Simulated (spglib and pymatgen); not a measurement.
Space group P6₃/mmc (No. 194); a = 4.9684 Å, b = 4.9684 Å, c = 16.2231 Å, α = 90.00°, β = 90.00°, γ = 120.00°

```json
[
 {"atom": "Hf", "site": "4e", "symmetry": "3m.", "x": "0.0000", "y": "0.0000", "z": "0.0941"},
 {"atom": "Hf", "site": "4f", "symmetry": "3m.", "x": "0.6667", "y": "0.3333", "z": "0.1561"},
 {"atom": "Fe", "site": "4f", "symmetry": "3m.", "x": "0.3333", "y": "0.6667", "z": "0.1244"},
 {"atom": "Fe", "site": "6g", "symmetry": ".2/m.", "x": "0.5000", "y": "0.5000", "z": "0.5000"},
 {"atom": "Fe", "site": "6h", "symmetry": "mm2", "x": "0.1656", "y": "0.3311", "z": "0.2500"}
]
```

**Question.** Which reflections appear in the electron diffraction pattern down [111]?

**Answer.** one of each Friedel pair, out to 0.87 1/Å (kinematic intensities, thin crystal, no double diffraction; above 0.5 % of the strongest):

```tsv
hkl	g (1/Å)	d (Å)	I (%)
1 -1 0	0.232	4.303	0.8
1 0 -1	0.240	4.159	2.0
0 1 -1	0.240	4.159	2.0
2 -2 0	0.465	2.151	14
2 0 -2	0.481	2.079	100
0 2 -2	0.481	2.079	100
3 -2 -1	0.618	1.618	0.7
2 -3 1	0.618	1.618	0.7
3 -1 -2	0.627	1.595	0.8
1 -3 2	0.627	1.595	0.8
3 -3 0	0.697	1.434	68
2 2 -4	0.842	1.188	2.1
3 1 -4	0.873	1.145	0.6
1 3 -4	0.873	1.145	0.6
```

Coordinates from mp-1191401 of the Materials Project (computed, not measured). By spglib and pymatgen, symprec 0.01 Å.
